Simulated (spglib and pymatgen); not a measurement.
Simulated powder pattern, Co Kα, λ = 1.79026 Å (kinematic, ideal powder, no thermal factors, no anomalous dispersion; the 14 strongest lines at most, above 1 %, up to 2θ = 90°):

```csv
2θ (°),I/Imax (%)
36.61,50
38.65,76
41.08,11
43.15,100
46.83,21
47.21,43
61.09,20
67.34,31
70.02,31
76.43,23
76.47,12
78.89,10
78.98,10
89.14,13
```

**Question.** Which structure gives this pattern?
A. MnCuO2, C2/m (No. 12), a = 5.5752 Å, b = 2.8928 Å, c = 5.8746 Å, α = γ = 90.00°, β = 103.97°
B. LiMnO2, Pmmn, origin choice 1 (No. 59), a = 2.8068 Å, b = 4.6030 Å, c = 5.7018 Å, α = β = γ = 90.00°
C. V2CuO6, P-1 (No. 2), a = 3.6544 Å, b = 4.9677 Å, c = 6.7955 Å, α = 76.73°, β = 85.37°, γ = 74.00°
D. ScCuO2, R-3m, hexagonal axes (No. 166), a = b = 3.2232 Å, c = 17.0687 Å, α = β = 90.00°, γ = 120.00°

**Answer.** A, MnCuO2, C2/m (No. 12), a = 5.5752 Å, b = 2.8928 Å, c = 5.8746 Å, α = γ = 90.00°, β = 103.97°

Other candidates: V2CuO6, DFT-relaxed, Materials Project mp-2234110; ScCuO2, DFT-relaxed, Materials Project mp-4636; LiMnO2, DFT-relaxed, Materials Project mp-18767.

Coordinates from mp-510589 of the Materials Project (computed, not measured). By spglib and pymatgen, symprec 0.01 Å.
